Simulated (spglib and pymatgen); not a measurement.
The cell below is in an arbitrary setting: basis, origin, orientation and order of atoms are not standard.

```
CELL_PARAMETERS angstrom
     -5.89090     0.00000     9.78196
     -0.16806     6.91104     9.78196
     -5.72284     0.00000     0.00000
ATOMIC_POSITIONS crystal
  C  0.97409 0.32383 0.01312
  C  0.28029 0.82383 0.16632
  K  0.41009 0.55713 0.55412
  K  0.84429 0.59053 0.62532
  K  0.37769 0.05713 0.09192
  K  0.87669 0.09053 0.08752
  O  0.91179 0.63803 0.04262
  O  0.06019 0.32383 0.10432
  O  0.85679 0.82383 0.40352
  O  0.71419 0.13803 0.76522
  O  0.54019 0.00963 0.41422
  O  0.03769 0.32383 0.74412
  O  0.39759 0.32383 0.77592
  O  0.19419 0.82383 0.07512
  O  0.21669 0.82383 0.43532
  O  0.93989 0.82383 0.89512
  O  0.40739 0.82383 0.01252
  O  0.84699 0.32383 0.16692
  O  0.34259 0.50963 0.13682
  O  0.31449 0.32383 0.28432
  P  0.81039 0.82383 0.18872
  P  0.44399 0.32383 0.99072
  Sc 0.01629 0.82383 0.47642
  Sc 0.23809 0.32383 0.70302
```

Find the space group, the conventional cell and the occupied Wyckoff positions.

Monoclinic, point group 2/m, Pearson symbol mP24; the primitive cell holds 24 atoms. Sites, in one of the equivalent choices of origin:

Space group P2₁/m (No. 11); a = 5.7228 Å, b = 6.9110 Å, c = 9.7834 Å, α = γ = 90.00°, β = 90.98°

| atom | site | symmetry | x | y | z |
|---|---|---|---|---|---|
| K | 4f | 1 | 0.2473 | 0.5167 | 0.2338 |
| Sc | 2e | m | 0.7758 | 0.2500 | 0.3609 |
| P | 2e | m | 0.2822 | 0.2500 | 0.5668 |
| C | 2e | m | 0.7297 | 0.2500 | 0.0969 |
| O | 2e | m | 0.2970 | 0.7500 | 0.0302 |
| O | 2e | m | 0.9351 | 0.2500 | 0.1605 |
| O | 2e | m | 0.5524 | 0.2500 | 0.1830 |
| O | 4f | 1 | 0.2375 | 0.0642 | 0.6512 |
| O | 2e | m | 0.1181 | 0.2500 | 0.4373 |
| O | 2e | m | 0.5434 | 0.2500 | 0.5204 |

Coordinates from mp-772763 of the Materials Project (computed, not measured). Worked out with spglib and pymatgen to 0.01 Å.
